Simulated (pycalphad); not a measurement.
All values are pycalphad results on the COST 507 light-alloy database (1999) (1 atm), not direct measurements. The data set is of 1999 and partly superseded. Amounts are mole fractions of atoms.

Q: Give the equilibrium state of Mg-2.14Cu-0.21Al (at.%) at 825 K.

A: hcp, fraction 0.796, with 0.04 Cu, 0.09 Al at.%; liquid, fraction 0.204, with 10.4 Cu, 0.68 Al at.%.

Q: Give the equilibrium state of Mg-2.14Cu-0.21Al (at.%) at 650 K.

A: 
```
T = 650.00 K, P = 101325 Pa, N = 1 mol of atoms
G = -25934 J/mol, H = 8810 J/mol, S = 53.45 J/(mol K)  (SER reference)
chemical potentials (J/mol): Mg -25276, Cu -52878, Al -56909
phase             fraction      x(Mg)      x(Cu)      x(Al)
HCP_A3              0.9397     0.9995   0.000122    0.00036
CUMG2               0.0515     0.6667     0.3333       none
LAVES_C15           0.0088     0.3348     0.4657     0.1995
```

Database names, with the compositions (at.%) that they take in these runs: CUMG2: Mg 67 Cu 33; LAVES_C15: Cu 45-47 Mg 33 Al 19-22. HCP_A3 is hcp. An entry "none" or "no" means that the model of the phase leaves that element out.
